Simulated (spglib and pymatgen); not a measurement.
# CaAl₂(SiO₄)₂: a form to analyse

A powder of CaAl2(SiO4)2 is trigonal.

Simulated powder pattern, Cu Kα, λ = 1.54184 Å (kinematic, ideal powder, no thermal factors, no anomalous dispersion; the 18 strongest lines at most, above 1 %, up to 2θ = 90°):

```
2θ (°)  I/Imax (%)
------  ----------
19.90           43
23.20          100
23.74           45
31.17           87
34.83           78
35.35           15
39.35           29
42.27           29
48.59           14
50.92           28
55.88           16
60.17           19
61.16           29
62.44           37
73.53           10
76.58           11
82.00           12
82.87           14
```

Problem. What lattice and cell parameters give these lines?

Solution. Centring P, a = b = 5.152 Å, c = 14.990 Å, α = β = 90.00°, γ = 120.00°. Lines: 19.90° (1 0 -1 0), 23.20° (0 1 -1 2)+(1 0 -1 2), 23.74° (0004), 31.17° (0 1 -1 4)+(1 0 -1 4), 34.83° (1 1 -2 0), 35.35° (1 1 -2 1), 39.35° (1 1 -2 3), 42.27° (2 0 -2 2)+(0 2 -2 2), 48.59° (0008), 50.92° (1 1 -2 6), 55.88° (2 1 -3 2)+(1 2 -3 2), 60.17° (2 1 -3 4)+(1 2 -3 4), 61.16° (1 1 -2 8), 62.44° (3 0 -3 0), 73.53° (2 2 -4 0), 76.58° (2 0 -2 10)+(0 2 -2 10), 82.00° (3 1 -4 4)+(1 3 -4 4), 82.87° (3 0 -3 8)+(0 3 -3 8). The structure behind the pattern has space group P-3c1 (No. 165); the lines alone need not fix it.

The structure is the DFT-relaxed one (GGA, GGA+U or r2SCAN) of Materials Project entry mp-1227323. By spglib and pymatgen, symprec 0.01 Å.
